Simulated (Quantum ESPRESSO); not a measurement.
**Several settings converged on Al (Fm-3m, 1 atom in the cell)**

```xyz
1
Lattice="-2.0311 0.0000 2.0311 0.0000 2.0311 2.0311 -2.0311 2.0311 0.0000" Properties=species:S:1:pos:R:3 pbc="T T T"
Al     0.0000     0.0000     0.0000
```

Base method: PBEsol, SSSP 1.1.2 efficiency (PBE) pseudopotentials (plane waves; Quantum ESPRESSO 7.5).

Base settings: ecutwfc = 35 Ry; ecutrho = 280 Ry; occupations = smearing; smearing = gaussian; degauss = 0.0073499 Ry; input_dft = pbesol; potentials = {Al: Al.pbe-n-kjpaw_psl.1.0.0.UPF}; K_POINTS = automatic 14 14 14 0 0 0; conv_thr = 1e-11 Ry; mixing_beta = 0.4.

The count of work is k-points × plane waves × bands × iterations; it is no time. 

**The width of Fermi-Dirac smearing**

In this ladder: smearing = fermi-dirac; K_POINTS = automatic 23 23 23 0 0 0.

Narrow widths need finer meshes than wide ones, so the last steps can hold mesh noise.

```tsv
degauss	free energy less the last step's (meV/atom)	energy extrapolated to zero width less the last step's (meV/atom)
0.073499 Ry	-669.46	-0.19
0.036749 Ry	-166.70	-1.07
0.02205 Ry	-59.53	-0.86
0.0147 Ry	-25.86	-0.51
0.0073499 Ry	-5.28	-0.01
0.0036749 Ry	0.00	0.00
```

Widest degauss that holds the free energy within 2 meV/atom: not settled: the last two steps still differ by 5.3 meV/atom, over half the tolerance, so the ladder does not show it.

Widest degauss that holds the energy extrapolated to zero width within 1 meV/atom of the last step, with all finer ones: 0.02205 Ry; the step before is off by 1.1 meV/atom.

The extrapolation to zero width removes most of the smearing's effect on the energy.

**The width of cold smearing**

In this ladder: smearing = marzari-vanderbilt; K_POINTS = automatic 23 23 23 0 0 0.

Narrow widths need finer meshes than wide ones, so the last steps can hold mesh noise.

```csv
degauss,free energy less the last step's (meV/atom)
0.073499 Ry,-3.87
0.036749 Ry,-0.98
0.02205 Ry,0.01
0.0147 Ry,0.16
0.0073499 Ry,0.07
0.0036749 Ry,0.00
```

Widest degauss that holds the free energy within 0.5 meV/atom of the last step, with all finer ones: 0.02205 Ry; the step before is off by 0.98 meV/atom.

**The number of bands**

The mesh stays at the base's, so the ladder's end is converged at best in this setting alone.

| nbnd | free energy less the last step's (meV/atom) | pressure (GPa) | count of work / last |
|---|---|---|---|
| 2 | 5.65 | -3.25 | 0.096 |
| 3 | 0.00 | -2.82 | 0.099 |
| 4 | 0.00 | -2.82 | 0.12 |
| 5 | 0.00 | -2.82 | 0.13 |
| 6 | 0.00 | -2.82 | 0.15 |
| 8 | 0.00 | -2.82 | 0.21 |
| 12 | 0.00 | -2.82 | 0.31 |
| 18 | 0.00 | -2.82 | 0.46 |
| 34 | 0.00 | -2.82 | 1.0 |

Coarsest nbnd that holds the free energy within 2 meV/atom of the last step, with all finer ones: 3, at 0.099 of the last step's count of work; the step before is off by 5.6 meV/atom.

Coarsest nbnd that holds the pressure within 0.2 GPa of the last step, with all finer ones: 3, at 0.099 of the last step's count of work; the step before is off by 0.42 GPa.

On the base run: the starting cell has typed, rounded lattice constants, without a prior relaxation at this level. Its lattice was rescaled by up to half a per cent.
